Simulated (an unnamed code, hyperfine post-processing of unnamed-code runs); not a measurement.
# Fermi-contact shifts in Li2InFeP4O14

How far does Fe shift the 7Li, 31P and 17O resonances of Li2InFeP4O14 at 340 K?

Program: the unnamed code. Level of theory: DFT, PBEsol+U, plane-wave PAW, default files (PAW set soft_2), collinear spin, scalar-relativistic. Results are calculated unless marked as measured.

**1. The starting structure**

The cell holds 22 atoms: 1 In, 1 Fe, 4 P, 14 O and 2 Li. Cell: a = 4.867 Å, b = 7.011 Å, c = 8.270 Å, α = 90.3°, β = 90.2°, γ = 109.6°.

The cell is a computed entry of the Materials Project; it need not be the form that is stable at ambient conditions. The atoms were relaxed beforehand at this level of theory at fixed cell, with all moments parallel.

**2. All moments parallel**

The hyperfine field is read from the state with all Fe moments parallel, which stands for the saturated paramagnet. A Hubbard U holds the open shell closer to the ion than the plain functional does, which changes how much spin reaches the ligands.

input.yaml

```yaml
crystal:
  lattice:
    - [4.8674509566, 0.0, 0.0]
    - [-2.3548196129, 6.6041707959, 0.0]
    - [-0.0280475085, -0.056228879, 8.2697738991]
  atoms:
    - { symbol: In, position: [0.7220757235, 0.2380932239, 0.4849843731] }
    - { symbol: Fe, position: [0.2821827357, 0.7690719271, 0.9846760063], spin: 5.0 }
    - { symbol: P, position: [0.0971420959, 0.9698240687, 0.6682088158] }
    - { symbol: P, position: [0.9013811904, 0.0223550052, 0.1637018292] }
    - { symbol: P, position: [0.7002836875, 0.5823370872, 0.7792124508] }
    - { symbol: P, position: [0.2983308495, 0.4244756224, 0.2632555244] }
    - { symbol: O, position: [0.2637869761, 0.985564003, 0.827765296] }
    - { symbol: O, position: [0.740492781, 0.9980009602, 0.3252942741] }
    - { symbol: O, position: [0.6277048237, 0.3745175772, 0.6982122652] }
    - { symbol: O, position: [0.3657944097, 0.6246394427, 0.173514556] }
    - { symbol: O, position: [0.4270400203, 0.6330766291, 0.8135879245] }
    - { symbol: O, position: [0.5696330378, 0.3685979944, 0.2912262524] }
    - { symbol: O, position: [0.9038460778, 0.1018439275, 0.6734944647] }
    - { symbol: O, position: [0.1158617046, 0.9061673284, 0.1626346703] }
    - { symbol: O, position: [0.8887619403, 0.737900982, 0.644541765] }
    - { symbol: O, position: [0.085312775, 0.2596357785, 0.1411597689] }
    - { symbol: O, position: [0.8881141738, 0.5944011552, 0.9294634788] }
    - { symbol: O, position: [0.1389188557, 0.4352791327, 0.4204266431] }
    - { symbol: O, position: [0.2947699941, 0.0057722088, 0.5201146644] }
    - { symbol: O, position: [0.694049195, 0.9792443562, 0.0186325901] }
    - { symbol: Li, position: [0.6807049203, 0.163450083, 0.8494639208] }
    - { symbol: Li, position: [0.3138130474, 0.8257515165, 0.3418324711] }
magnetization:
  spin_polarized: true
kpoints:
  mp_grid: { grid: [5, 3, 3] }
scf:
  lower_state_search: "off"
  occupations: { method: fermi_dirac, width: 0.02 }
hamiltonian:
  xc: pbesol
  hubbard: [{ species: Fe, l: d, u_eff: 4 }]
output:
  efg:
    contact_densities: true
    quadrupole_moments_barn: { In: 0.772, O: -0.02558, Li: -0.0401 }
  forces: false
  write_density: true
  write_potential: true
  elf: true
  volumetric_format: npy
```

On the command line:

```bash
> dft run input.yaml --threads 8 --pin off --max-ram 16384MiB --backend cpu --events-out ev --progress --plain --runs-dir out
```

Numbers of over 12 decimals in the logs are rounded to 6 here.

Output:

```text
[a pick of lines, long numbers rounded; other set-up, energy and force rows are left out]
Functional definition: PBEsol
Crystal: 22 atoms, lattice volume = 265.836 Å³
Basis set: ecut = 420 eV, 5177 PW (Γ)
Symmetry: 1 space group operations
Magnetic group: BNS 1.1 (UNI 1), of the structure as read, at distance tolerance 6.4e-5 Å
k-points: 23 of 45 (time reversal used)
Functional: x = pbesol(κ = 0.804, μ = 0.123457), c = pbesol(β = 0.046)
SCF iter   1: F=—  HF=-21215.464592 eV  |F-HF|=—  |Δ(HF+E_count)|=         —  Δρ=1.90e-1 (↑5.23e-2 ↓1.90e-1)  dr2=1.69e2  dr2_m=1.75e1  M=1.977 μB ∫|m|=2.100 μB  β_m=0.30  ethr=3.10e-3  ⟨swp⟩=7.1  Hψ=20441  notcnv=0  defer=114
preconditioner: auto → Kerker (q_TF=auto, 2.449 Å⁻¹)  [metal: Δε(μ)=0.003 eV  Ē_g=16.972 eV  σ=0.020 eV  W_gap=0.04  n_scr=60 (ndim 8)  ℏωp=25.7 eV  f_vac=0.069  D(μ)=15.50/eV (n_scr^D=160)]
SCF iter   2: F=—  HF=-21207.983864 eV  |F-HF|=—  |Δ(HF+E_count)|=    7.48e0  Δρ=6.53e-2 (↑4.42e-2 ↓6.53e-2)  dr2=2.25e1  dr2_m=1.08e0  M=5.000 μB ∫|m|=5.004 μB  β_m=1.00  ethr=3.10e-3  ⟨swp⟩=4.2  Hψ=9719  notcnv=0  defer=832
preconditioner: auto → Resta (q_TF=auto, 2.449 Å⁻¹)  ε∞=3.3  [insulator: Δε(μ)=2.861 eV  Ē_g=16.902 eV  σ=0.020 eV  W_gap=1.00  n_scr=60 (ndim 8)  ℏωp=25.7 eV  f_vac=0.067  D(μ)=0.00/eV (n_scr^D=0)  ε∞_Penn≈3.3]
SCF iter   3: F=—  HF=-21203.154720 eV  |F-HF|=—  |Δ(HF+E_count)|=    4.83e0  Δρ=2.94e-2 (↑2.72e-2 ↓2.94e-2)  dr2=6.87e0  dr2_m=1.80e-2  M=5.000 μB ∫|m|=5.010 μB  β_m=1.00  ethr=3.10e-3  ⟨swp⟩=3.6  Hψ=8818  notcnv=0  defer=856
SCF iter   4: F=—  HF=-21202.281997 eV  |F-HF|=—  |Δ(HF+E_count)|=   8.73e-1  Δρ=1.82e-2 (↑1.20e-2 ↓1.82e-2)  dr2=1.51e0  dr2_m=8.71e-2  M=5.000 μB ∫|m|=5.009 μB  β_m=0.30  ethr=3.10e-3  ⟨swp⟩=3.3  Hψ=8722  notcnv=0  defer=865
SCF iter   5: F=—  HF=-21202.429953 eV  |F-HF|=—  |Δ(HF+E_count)|=   1.48e-1  Δρ=1.22e-2 (↑7.93e-3 ↓1.22e-2)  dr2=9.40e-1  dr2_m=1.56e-2  M=5.000 μB ∫|m|=5.018 μB  β_m=1.00  ethr=1.08e-3  ⟨swp⟩=3.5  Hψ=7887  notcnv=0  defer=868
SCF iter   6: F=—  HF=-21202.375480 eV  |F-HF|=—  |Δ(HF+E_count)|=   5.45e-2  Δρ=5.65e-3 (↑5.65e-3 ↓5.45e-3)  dr2=3.38e-1  dr2_m=6.96e-4  M=5.000 μB ∫|m|=5.016 μB  β_m=0.30  ethr=6.76e-4  ⟨swp⟩=2.7  Hψ=5979  notcnv=0  defer=856
SCF iter   7: F=—  HF=-21202.398138 eV  |F-HF|=—  |Δ(HF+E_count)|=   2.27e-2  Δρ=2.22e-3 (↑2.22e-3 ↓1.52e-3)  dr2=2.58e-2  dr2_m=3.90e-3  M=5.000 μB ∫|m|=5.016 μB  β_m=0.30  ethr=2.43e-4  ⟨swp⟩=3.0  Hψ=7137  notcnv=0  defer=856
SCF iter   8: F=—  HF=-21202.435191 eV  |F-HF|=—  |Δ(HF+E_count)|=   3.71e-2  Δρ=1.47e-3 (↑1.47e-3 ↓1.06e-3)  dr2=3.95e-3  dr2_m=2.94e-3  M=5.000 μB ∫|m|=5.017 μB  β_m=0.30  ethr=1.85e-5  ⟨swp⟩=3.2  Hψ=7317  notcnv=0  defer=851
[...]
atom  15  O  V_zz =   +12.594071   η = 0.5646   by run symmetry: allowed   C_q = -7.7897 MHz
[...]
atom  16  O  V_zz =   +12.860144   η = 0.5127   by run symmetry: allowed   C_q = -7.9543 MHz
[...]
atom  17  O  V_zz =    +9.073426   η = 0.5318   by run symmetry: allowed   C_q = -5.6121 MHz
[...]
atom  18  O  V_zz =    +9.159001   η = 0.6890   by run symmetry: allowed   C_q = -5.6650 MHz
[...]
atom  19  O  V_zz =    +9.297135   η = 0.5233   by run symmetry: allowed   C_q = -5.7505 MHz
            electrostatic potential = -619.767731 V   contact ρ = 2142.311617 e/Å³   contact ρ_s (e/Å³): all electrons +0.017866, valence +0.028000
  atom  20  O  V_zz =    +9.241587   η = 0.3943   by run symmetry: allowed   C_q = -5.7161 MHz
            electrostatic potential = -619.903193 V   contact ρ = 2142.221377 e/Å³   contact ρ_s (e/Å³): all electrons +0.647395, valence +0.739696
  atom  21  Li V_zz =    +0.170060   η = 0.6901   by run symmetry: allowed   C_q = -0.1649 MHz
            electrostatic potential = -168.362026 V   contact ρ = 92.981928 e/Å³   contact ρ_s (e/Å³): all electrons +0.003128, valence +0.003081
  atom  22  Li V_zz =    +0.139922   η = 0.6753   by run symmetry: allowed   C_q = -0.1357 MHz
            electrostatic potential = -168.266063 V   contact ρ = 92.951500 e/Å³   contact ρ_s (e/Å³): all electrons +0.005210, valence +0.005147
--- Band table (eV; the first three rows and the last of 46) ---
  k-point 0 ↑: bands = ["-86.7683", "-52.8872", "-52.8565", "-52.7945", "-38.1471", "-38.0813", "-17.2429", "-17.1078", "-15.8855", "-15.8437", "-14.7187", "-14.5746", "-14.2030", "-13.9615", "-13.8881", "-13.8636", "-13.8295", "-13.7943", "-13.7077", "-13.6673", "-8.4761", "-8.3740", "-8.2896", "-8.2869", "-8.2480", "-5.6751", "-5.6124", "-4.4818", "-3.6457", "-3.5206", "-3.2456", "-2.9348", "-2.7396", "-2.4384", "- [...]
  k-point 1 ↑: bands = ["-86.7683", "-52.8872", "-52.8565", "-52.7945", "-38.1471", "-38.0813", "-17.2205", "-17.1329", "-15.8847", "-15.8438", "-14.7040", "-14.6191", "-14.0979", "-13.9663", "-13.8996", "-13.8751", "-13.8563", "-13.8146", "-13.7058", "-13.6697", "-8.4722", "-8.3741", "-8.2896", "-8.2867", "-8.2480", "-5.7398", "-5.5566", "-4.2906", "-3.8367", "-3.5475", "-3.3789", "-2.9856", "-2.5886", "-2.4463", "- [...]
  k-point 2 ↑: bands = ["-86.7683", "-52.8872", "-52.8565", "-52.7945", "-38.1471", "-38.0813", "-17.1996", "-17.0959", "-15.9787", "-15.9341", "-14.6508", "-14.5091", "-14.1350", "-13.9610", "-13.9024", "-13.8750", "-13.8366", "-13.8058", "-13.7054", "-13.6691", "-8.4499", "-8.3735", "-8.2911", "-8.2877", "-8.2480", "-5.8647", "-5.8090", "-4.2198", "-3.6574", "-3.5314", "-3.2819", "-2.7372", "-2.7137", "-2.4860", "- [...]
  k-point 22 ↓: bands = ["-81.7176", "-47.9337", "-47.9130", "-47.8781", "-38.1462", "-38.0806", "-17.1183", "-17.0537", "-15.8109", "-15.7649", "-14.5740", "-14.5244", "-14.0666", "-14.0435", "-13.8552", "-13.8144", "-13.7790", "-13.7293", "-13.6563", "-13.5878", "-8.5121", "-8.3861", "-8.3160", "-8.2775", "-8.2471", "-5.6556", "-5.5003", "-3.5761", "-3.1671", "-2.6543", "-2.4886", "-1.9670", "-1.8867", "-1.4603", " [...]
Occupation matrices written to <dir>
[key lines of the parts left out:]
SCF converged after 18 iterations
Magnetization: 5.0000 μB (72.0000 up, 67.0000 down)
Free energy (F): -21202.475527 eV
Fermi energy:    5.106231 eV
```

Run time: 50 s. Hardware: 8 threads of Arm Neoverse V1, shared host; peak memory 2 GiB; 6.5 min of CPU time.

The cell holds 5.00 μB on 1 Fe, so S = 2.50. The contact field is B = (2μ₀/3) μB ρ_s, 7.769 T for 1 e/Å³, and A_iso = γB/(2πS) sums over all ions. The valence part leaves out the polarisation of the shells that the files keep in the core (H has none; for Li and Na most or all inner electrons count as valence):

| site | atom | atoms in cell | links to Fe | field (T) | valence part (T) | A_iso (MHz) |
| --- | --- | --- | --- | --- | --- | --- |
| Li(1) | 21 | 1 | 1 Fe through links of 97° (2) | 0.0243 | 0.0239 | 0.161 |
| Li(2) | 22 | 1 | 1 Fe through links of 95° (2) | 0.0405 | 0.0400 | 0.268 |
| P(1) | 3 | 1 | 1 Fe through links of 131° (1) | 0.717 | 0.709 | 4.95 |
| P(2) | 4 | 1 | 2 Fe through links of 131 to 134° (2) | 1.59 | 1.57 | 11.0 |
| P(3) | 5 | 1 | 2 Fe through links of 132 to 137° (2) | 2.51 | 2.47 | 17.3 |
| P(4) | 6 | 1 | 1 Fe through links of 147° (1) | 1.63 | 1.60 | 11.2 |
| O(1) | 7 | 1 | bonded to 1 Fe at 2.03 Å | 5.37 | 6.24 | -12.4 |
| O(2) | 8 | 1 | no Fe within 3.2 Å | 0.269 | 0.370 | -0.621 |
| O(3) | 9 | 1 | no Fe within 3.2 Å | 0.533 | 0.723 | -1.23 |
| O(4) | 10 | 1 | bonded to 1 Fe at 1.98 Å | 6.32 | 7.20 | -14.6 |
| O(5) | 11 | 1 | bonded to 1 Fe at 1.96 Å | 6.33 | 7.51 | -14.6 |
| O(6) | 12 | 1 | no Fe within 3.2 Å | 0.195 | 0.284 | -0.451 |
| O(7) | 13 | 1 | no Fe within 3.2 Å | 0.215 | 0.285 | -0.496 |
| O(8) | 14 | 1 | bonded to 1 Fe at 2.06 Å | 5.01 | 5.76 | -11.6 |
| O(9) | 15 | 1 | no Fe within 3.2 Å | 0.136 | 0.213 | -0.315 |
| O(10) | 16 | 1 | no Fe within 3.2 Å | 0.596 | 0.655 | -1.38 |
| O(11) | 17 | 1 | bonded to 1 Fe at 1.95 Å | 5.84 | 7.11 | -13.5 |
| O(12) | 18 | 1 | no Fe within 3.2 Å | 0.185 | 0.265 | -0.427 |
| O(13) | 19 | 1 | no Fe within 3.2 Å | 0.139 | 0.218 | -0.321 |
| O(14) | 20 | 1 | bonded to 1 Fe at 2.07 Å | 5.03 | 5.75 | -11.6 |
| In | 1 | 1 | no Fe linked through a nearest anion | 1.82 | 1.80 | 6.83 |

Spin density in the bc plane at fractional x = 0.282, with atoms of Fe and P and O and Li within 0.2 Å of it.

Ten even steps from '_' (0.00 × 1e0 e/Å³) to '@' (8.28 × 1e0 e/Å³), each cell a mean:
```
____________________________--@@++..____
____________________________..::..______
________________________________________
________________________________________
________________________________________
________________________________________
________________________________________
________________________________________
________________________________________
________________________________________
________________________________________
________________________________________
________________________________________
________________________________________
________________________________________
________________________________________
________________________________________
________________________________________
________________________________________
________________________________________
________________________________________
______________________________::..______
____________________________--%%++..____
```
Columns run along b (7.0 Å), rows up along c (8.3 Å). Atoms in or near the plane, at fractional coordinates: Fe at (0.77, 0.98), P at (0.42, 0.26), O at (0.99, 0.83), O at (0.01, 0.52), Li at (0.83, 0.34).

No flip was run. Θ = 0 is used.

**3. Other levels of theory**

Spin transfer to the ligands hangs on how far the functional delocalises the open shell, so other levels show how much the fields depend on it.

Contact fields (T) with all moments parallel; times on 8 threads of Arm Neoverse V1, shared host. Each level takes the cutoff that its files ask for.

| level | moment (μB) | time | Li(1) | Li(2) | P(1) | P(2) | P(3) | P(4) |
| --- | --- | --- | --- | --- | --- | --- | --- | --- |
| PBEsol +U Fe 4 eV | 5.00 | 50 s | 0.0243 | 0.0405 | 0.717 | 1.59 | 2.51 | 1.63 |
| PBEsol +U Fe 5.3 eV | 5.00 | 37 s | 0.0217 | 0.0365 | 0.688 | 1.52 | 2.40 | 1.54 |
| r2SCAN +U Fe 2.5 eV | 5.00 | 65 s | 0.0124 | 0.0290 | 0.665 | 1.50 | 2.38 | 1.61 |

**4. Scaling to the paramagnet**

The shift is δ = B · g μB (S + 1) / (3 k_B (T − Θ)) with g = 2; at 340 K and Θ = 0 K one tesla gives 4610 ppm. The anisotropy is a sum over point dipoles on the Fe ions, scaled alike; on atoms bound to Fe, spin in their own p shell adds an anisotropy that this leaves out.

| site | nucleus | δ_iso (ppm) | reduced anisotropy (ppm) | asymmetry |
| --- | --- | --- | --- | --- |
| Li(1) | 7Li | 112 | 1620 | 0.30 |
| Li(2) | 7Li | 187 | 1780 | 0.14 |
| P(1) | 31P | 3310 | 1070 | 0.30 |
| P(2) | 31P | 7350 | -1030 | 0.27 |
| P(3) | 31P | 11600 | -1110 | 0.54 |
| P(4) | 31P | 7510 | 893 | 0.11 |
| O(1) | 17O | 24800 | 4930 | 0.09 |
| O(2) | 17O | 1240 | 747 | 0.39 |
| O(3) | 17O | 2460 | 350 | 0.16 |
| O(4) | 17O | 29100 | 5250 | 0.10 |
| O(5) | 17O | 29200 | 5370 | 0.12 |
| O(6) | 17O | 900 | 291 | 0.59 |
| O(7) | 17O | 990 | 386 | 0.20 |
| O(8) | 17O | 23100 | 4560 | 0.15 |
| O(9) | 17O | 628 | 993 | 0.80 |
| O(10) | 17O | 2750 | 1070 | 0.38 |
| O(11) | 17O | 26900 | 5780 | 0.20 |
| O(12) | 17O | 852 | 586 | 0.39 |
| O(13) | 17O | 640 | 781 | 0.10 |
| O(14) | 17O | 23200 | 4760 | 0.28 |
| In | 115In | 8380 | 380 | 0.80 |

The reduced anisotropy is δ_zz − δ_iso, with zz the principal value farthest from δ_iso. The Weiss constant adds its own doubt: exchange couplings from semilocal functionals with a U can miss even their sign, and a Θ lower by 100 K would lower every shift by 23 %.

7Li MAS at 4.7 T (77.8 MHz), 62.5 kHz, 340 K; contact and dipolar shift alone, no orbital or quadrupolar part; lines under 1.5 % of the strongest are left out. NMR lines, with heights relative to the strongest:

| position (ppm) | label | intensity |
| --- | --- | --- |
| -1495.1 | Li(1) -2 | 4.3 |
| -1420.6 | Li(2) -2 | 4.9 |
| -691.5 | Li(1) -1 | 43 |
| -617.0 | Li(2) -1 | 49 |
| 112.0 | Li(1) centre | 100 |
| 186.6 | Li(2) centre | 90 |
| 915.6 | Li(1) +1 | 25 |
| 990.2 | Li(2) +1 | 25 |
| 1719.2 | Li(1) +2 | 12 |
| 1793.8 | Li(2) +2 | 14 |
| 2522.8 | Li(1) +3 | 1.5 |
| 2597.3 | Li(2) +3 | 2.1 |

31P MAS at 4.7 T (81.1 MHz), 62.5 kHz, 340 K; contact and dipolar shift alone, no orbital or quadrupolar part; lines under 1.5 % of the strongest are left out. NMR lines, with heights relative to the strongest:

| position (ppm) | label | intensity |
| --- | --- | --- |
| 2535.8 | P(1) -1 | 16 |
| 3306.6 | P(1) centre | 91 |
| 4077.4 | P(1) +1 | 11 |
| 4848.2 | P(1) +2 | 3.4 |
| 5807.9 | P(2) -2 | 3.1 |
| 6578.8 | P(2) -1 | 10 |
| 6737.1 | P(4) -1 | 11 |
| 7349.6 | P(2) centre | 93 |
| 7507.9 | P(4) centre | 100 |
| 8120.4 | P(2) +1 | 15 |
| 8278.7 | P(4) +1 | 8.0 |
| 9049.6 | P(4) +2 | 2.3 |
| 10012.1 | P(3) -2 | 3.6 |
| 10783.0 | P(3) -1 | 13 |
| 11553.8 | P(3) centre | 87 |
| 12324.6 | P(3) +1 | 17 |
| 13095.5 | P(3) +2 | 1.8 |

**5. What came out**

```json
{
 "spin of Fe": "2.50",
 "7Li contact shift at 340 K, Θ = 0 K": "112, 187 ppm",
 "31P contact shift at 340 K, Θ = 0 K": "3310, 7350, 11600, 7510 ppm",
 "115In contact shift at 340 K, Θ = 0 K": "8380 ppm"
}
```

In words: At 340 K the Fe moments shift 7Li on Li(1) by 112 ppm, 7Li on Li(2) by 187 ppm, 31P on P(1) by 3310 ppm, 31P on P(2) by 7350 ppm, 31P on P(3) by 11600 ppm and 31P on P(4) by 7510 ppm, scaled with a pure Curie law. No Weiss constant was computed, so the shifts are given for a pure Curie law; each 30 K of Θ would move them by about 9 %. Over the levels shown that keep the moment, the field at Li(1) runs from 0.0124 T (r2SCAN +U Fe 2.5 eV) to 0.0243 T (PBEsol +U Fe 4 eV). 1 further run of this session (trial settings, or flips that did not finish) is not shown. All this holds only well above the ordering temperature and the strongest exchange, neither of which is computed. The orbital (chemical) shift and the pseudocontact shift from g anisotropy are not included. For anions bound to the magnetic ion the point-dipole anisotropy lacks the spin in their own p orbitals, and their lines are broad and relax fast. On O(2), O(3), O(6), O(7), O(9) and O(12) and others total and valence fields differ by over a quarter of the total (by up to 0.57 times the total); that core part hangs on the functional and on the program's treatment of the cores, and where it exceeds the total neither size nor sign of the shift is settled. The dipole sum is for a spherical crystallite; bulk susceptibility, which broadens real lines, and quadrupolar couplings are left out.

[Logs are printed without paths, hosts, clocks, repeated set-up lines and the standing remarks that a program may print on its own settings, such as how far it seeks lower states.]

[Hosts, paths, dates, database ids (printed as entryN), source tags and the programs' standing remarks are cut or masked in the printed files.]
